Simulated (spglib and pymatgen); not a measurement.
# MnGa₂(CuSe₂)₃: a form to analyse

Space group Fdd2 (No. 43); a = 7.905 Å, b = 23.793 Å, c = 11.217 Å, α = β = γ = 90.00°

```json
[
 {"atom": "Mn", "site": "8a", "symmetry": "..2", "x": "0.0000", "y": "0.0000", "z": "0.4163"},
 {"atom": "Ga", "site": "16b", "symmetry": "1", "x": "0.2449", "y": "0.0844", "z": "0.1664"},
 {"atom": "Cu", "site": "16b", "symmetry": "1", "x": "0.0022", "y": "0.1679", "z": "0.4157"},
 {"atom": "Cu", "site": "8a", "symmetry": "..2", "x": "0.2500", "y": "0.2500", "z": "0.1683"},
 {"atom": "Se", "site": "16b", "symmetry": "1", "x": "0.2511", "y": "0.1680", "z": "0.0400"},
 {"atom": "Se", "site": "16b", "symmetry": "1", "x": "0.2437", "y": "0.0006", "z": "0.0448"},
 {"atom": "Se", "site": "16b", "symmetry": "1", "x": "0.2463", "y": "0.1636", "z": "0.5410"}
]
```

List the spots of the zero-order Laue zone for the beam along [1 -1 0].

one of each Friedel pair, out to 0.48 1/Å (kinematic intensities, thin crystal, no double diffraction; above 0.5 % of the strongest):

```tsv
hkl	g (1/Å)	d (Å)	I (%)
111	0.160	6.236	0.7
1 1 -1	0.160	6.236	0.7
222	0.321	3.118	0.7
2 2 -2	0.321	3.118	0.7
004	0.357	2.804	100
331	0.410	2.441	11
3 3 -1	0.410	2.441	11
224	0.445	2.246	4.0
2 2 -4	0.445	2.246	4.0
115	0.465	2.149	0.7
1 1 -5	0.465	2.149	0.7
333	0.481	2.079	3.5
3 3 -3	0.481	2.079	3.5
```

Structure: Materials Project mp-1221747, relaxed with DFT. By spglib and pymatgen, symprec 0.01 Å.
